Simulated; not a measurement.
A thermal frame of KZnF3 (cubic perovskite), cell K8Zn8F24, with the crystal as the starting point [in the run: it stayed crystalline; mean temperature 298 K (target 300 K); density 3.74 g/cm³, volume +8 % from the start crystal's], from MD with PBE at 300 K. Method: HSE06 (plane waves, PAW).

* **plane-wave cutoff**: 420 eV
* **k-points**: Γ only
* **Fermi-Dirac width**: 0.026 eV
* **spin**: not polarised; no spin-orbit coupling

A check of the k-sampling: on the last frame of the same run a denser mesh moved the PBE forces by 0.004 eV/Å rms, the static pressure by 0.00 GPa and the free energy by 0 meV/atom. Warnings of the run: stress exchange threshold loose, stress scf threshold loose.

```xyz
40
Lattice="8.3091 0.0000 0.0000 0.0000 8.3091 0.0000 0.0000 0.0000 8.3091" Properties=species:S:1:pos:R:3 pbc="T T T"
K     -0.1227     0.0633     0.4739
Zn     1.8726     2.3316     2.5484
F      1.8773     0.1641     2.3075
F     -0.1138     2.2820     2.6016
F      2.0657     2.4131     0.4441
K     -0.1987     0.2014     4.6109
Zn     2.0723     2.4025     6.7571
F      2.1708     0.1052     6.9617
F     -0.0177     2.0867     6.4778
F      2.3091     2.3122     4.7080
K     -0.1100     4.5066     0.6270
Zn     1.8576     6.5045     2.4846
F      1.7593     4.4631     2.6404
F     -0.3876     6.3485     2.4438
F      2.0046     6.2863     0.4791
K     -0.1388     4.4047     4.6789
Zn     1.8607     6.4470     6.7440
F      1.8332     4.4374     6.5178
F     -0.2495     6.5908     6.8889
F      1.6539     6.5183     4.6018
K      4.0104     0.4311     0.4517
Zn     6.1591     2.2379     2.5056
F      6.1197     0.3213     2.7577
F      4.0000     2.3999     2.5522
F      6.1671     2.4145     0.4249
K      4.0763     0.2160     4.7597
Zn     6.2220     2.3001     6.7522
F      5.9255     0.2097     6.7796
F      4.1703     2.4430     6.7990
F      6.2472     2.5639     4.7744
K      4.0824     4.5053     0.5268
Zn     5.9901     6.3859     2.6765
F      6.0077     4.2596     2.5957
F      3.9486     6.3529     2.7852
F      5.8034     6.7728     0.6221
K      4.1150     4.3098     4.6862
Zn     6.0367     6.4501     6.7662
F      6.3979     4.4482     7.0802
F      3.9866     6.2793     6.4871
F      6.1953     6.2692     4.6882
```

**Question.** Give the forces on atoms 12, 21, 24, 25, 33, 37 (eV/Å), the static pressure (no kinetic part), the Kohn-Sham gap at the supercell's Γ point.

**Answer.** 
| atom | Fx Fy Fz |
|---|---|
| Zn12 | 0.266 -0.604 0.832 |
| K21 | 0.120 -0.109 0.150 |
| F24 | -0.238 -0.351 -0.167 |
| F25 | 0.220 -0.531 0.594 |
| F33 | 0.165 0.216 -0.227 |
| Zn37 | -0.124 -0.112 0.244 |
* **static pressure (no kinetic part)**: -2.98 GPa
* **Kohn-Sham gap at the supercell's Γ point**: 5.97 eV
